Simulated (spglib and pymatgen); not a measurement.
Ca2As2O7 in C2/m

```cif
data_As4Ca4O14
_chemical_formula_sum 'Ca4 As4 O14'
_space_group_name_H-M_alt 'C2/m'
_space_group_IT_number 12
_space_group_name_Hall '-C 2y'
_cell_length_a 7.06831
_cell_length_b 9.35459
_cell_length_c 4.92615
_cell_angle_alpha 90.000
_cell_angle_beta 101.426
_cell_angle_gamma 90.000
loop_
_atom_site_label
_atom_site_type_symbol
_atom_site_symmetry_multiplicity
_atom_site_Wyckoff_symbol
_atom_site_fract_x
_atom_site_fract_y
_atom_site_fract_z
_atom_site_occupancy
Ca1 Ca 4 h 0.50000 0.19322 0.50000 1
As1 As 4 i 0.27371 0.50000 0.09052 1
O1 O 8 j 0.26606 0.35042 0.27677 1
O2 O 2 a 0.00000 0.00000 0.00000 1
O3 O 4 i 0.38216 0.00000 0.21374 1
```

Problem. Do the factor-group analysis of the Γ-point phonons.

Solution. Point group 2/m, 11 atoms in the primitive cell, 33 modes. Γ = 8Ag + 7Bg + 7Au + 11Bu. Acoustic: Au + 2Bu. IR active: 6Au + 9Bu. Raman active: 8Ag + 7Bg. Silent: none. (Labels as in phonopy's character tables, standard setting.)

The structure is the DFT-relaxed one (GGA, GGA+U or r2SCAN) of Materials Project entry mp-6929. By spglib and pymatgen, symprec 0.01 Å.
